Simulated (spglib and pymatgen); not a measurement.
A powder of LuSF is trigonal.

Simulated powder pattern, Fe Kα, λ = 1.93735 Å (kinematic, ideal powder, no thermal factors, no anomalous dispersion; the 18 strongest lines at most, above 1 %, up to 2θ = 90°):

```tsv
2θ (°)	I/Imax (%)
27.37	61
34.39	100
38.01	48
40.54	4.1
41.57	2.0
50.31	44
56.48	10
58.22	31
59.14	40
66.36	36
70.24	15
72.49	9.0
74.87	1.7
76.81	7.4
81.28	12
86.27	20
87.62	8.4
87.73	11
```

**Question.** What lattice and cell parameters give these lines?

**Answer.** Centring R, a = 3.926 Å, b = 3.926 Å, c = 24.566 Å, α = 90.00°, β = 90.00°, γ = 120.00°. Lines: 27.37° (0006), 34.39° (0 1 -1 2), 38.01° (1 0 -1 4), 40.54° (0 1 -1 5), 41.57° (0009), 50.31° (0 1 -1 8), 56.48° (0 0 0 12), 58.22° (1 0 -1 10), 59.14° (1 1 -2 0), 66.36° (1 1 -2 6), 70.24° (2 0 -2 2), 72.49° (0 2 -2 4), 74.87° (1 1 -2 9), 76.81° (0 1 -1 14), 81.28° (2 0 -2 8), 86.27° (1 1 -2 12), 87.62° (1 0 -1 16), 87.73° (0 2 -2 10). The structure behind the pattern has space group R-3m, hexagonal axes (No. 166); the lines alone need not fix it.

Coordinates from mp-555850 of the Materials Project (computed, not measured). (spglib and pymatgen; tolerance 0.01 Å.)
